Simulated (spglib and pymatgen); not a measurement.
## Cs$_{2}$SbF$_{5}$: one structure

```yaml
crystal:
  lattice:
    - [3.31780, -7.09998, 0.00000]
    - [3.31780, 7.09998, 0.00000]
    - [0.00000, 0.00000, 7.16008]
  atoms:
    - { symbol: Cs, position: [0.23955, 0.76045, 0.25000] }
    - { symbol: Cs, position: [0.76045, 0.23955, 0.75000] }
    - { symbol: Cs, position: [0.55842, 0.44158, 0.25000] }
    - { symbol: Cs, position: [0.44158, 0.55842, 0.75000] }
    - { symbol: Sb, position: [0.91187, 0.08813, 0.25000] }
    - { symbol: Sb, position: [0.08813, 0.91187, 0.75000] }
    - { symbol: F, position: [0.10756, 0.33772, 0.05152] }
    - { symbol: F, position: [0.89244, 0.66228, 0.94848] }
    - { symbol: F, position: [0.89244, 0.66228, 0.55152] }
    - { symbol: F, position: [0.10756, 0.33772, 0.44848] }
    - { symbol: F, position: [0.33772, 0.10756, 0.94848] }
    - { symbol: F, position: [0.66228, 0.89244, 0.05152] }
    - { symbol: F, position: [0.66228, 0.89244, 0.44848] }
    - { symbol: F, position: [0.33772, 0.10756, 0.55152] }
    - { symbol: F, position: [0.77325, 0.22675, 0.25000] }
    - { symbol: F, position: [0.22675, 0.77325, 0.75000] }
```

Task: Compute the reciprocal basis b1, b2, b3 (a_i·b_j = 2π δ_ij).

Result: rows in 1/Å:
```
 0.9469  -0.4425   0.0000
 0.9469   0.4425   0.0000
 0.0000   0.0000   0.8775
```

Zone volume 0.7353 Å⁻³.

Task: Reduce the Γ-centred 8×8×6 Monkhorst–Pack mesh by symmetry and time reversal: how many points are left?

Result: 84 of 384.

Structure: Materials Project mp-1214796, relaxed with DFT. Analysis: spglib and pymatgen, 0.01 Å.
